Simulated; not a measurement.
Input file for the program: R-PBE0/def2-TZVPP on CH5GaO2 (SMILES [CH3][Ga]([OH])[OH]).

Input for the program:
```yaml
crystal:
  periodic: [false, false, false]
  atoms:
    - {symbol: C, position_ang: [-1.46314215, -0.13436746, 0.12038574]}
    - {symbol: Ga, position_ang: [0.46669824, 0.16515838, -0.03869094]}
    - {symbol: O, position_ang: [1.15935306, 1.81735831, -0.11398813]}
    - {symbol: O, position_ang: [1.76147808, -1.08692999, -0.12974946]}
    - {symbol: H, position_ang: [-1.83682962, -0.65619367, -0.76094266]}
    - {symbol: H, position_ang: [-1.97813001, 0.82031497, 0.21258282]}
    - {symbol: H, position_ang: [-1.68165862, -0.74498133, 0.99654571]}
    - {symbol: H, position_ang: [2.11912942, 1.81659091, -0.19295408]}
    - {symbol: H, position_ang: [1.45310159, -1.99695012, -0.09318901]}
basis:
  gaussian:
    orbitals: def2-TZVPP
hamiltonian:
  xc: {name: PBE0}
scf: {lower_state_search: off}
```

It printed:

```
WARN dft: RAYON_NUM_THREADS=1 ignored (pool sized by the plan → 1); use --threads N
Functional definition: PBE0
these checks for a lower state are left out or cut short: stability, starts, cluster_reference, orbital_swaps, neighbouring_geometries, increment
integrals: 0.12 GiB planned
1190 factors; their error is unknown
mean field: 1.09 GiB planned
mean field evaluation 1: about -57567.4896 eV, gradient 9.2e1 eV
mean field evaluation 2: about -57541.8535 eV, gradient 1.5e2 eV
mean field evaluation 4: about -57582.0033 eV, gradient 6.9e0 eV
mean field evaluation 8: about -57582.3058 eV, gradient 3.1e-1 eV
mean field evaluation 16: about -57582.3059 eV, gradient 5.4e-6 eV
mean field -57582.30586987 eV, -2116.1107100288 hartree, gradient 5.4e-6 eV, S^2 0.000000; 0 other end points of the search recorded, 0 dependent functions left out
reference -57582.30590011 eV, -2116.1107111401 hartree; 29, 29 occupied and 182, 182 virtual orbitals, 1190 factors
Total energy: -57582.30590011 eV, -2116.1107111401 hartree
Checks for a lower state left out: stability, starts, cluster_reference, orbital_swaps, neighbouring_geometries, increment
```

Self-consistency was reached.

Cost: about 2.7 core-seconds (a rough figure).
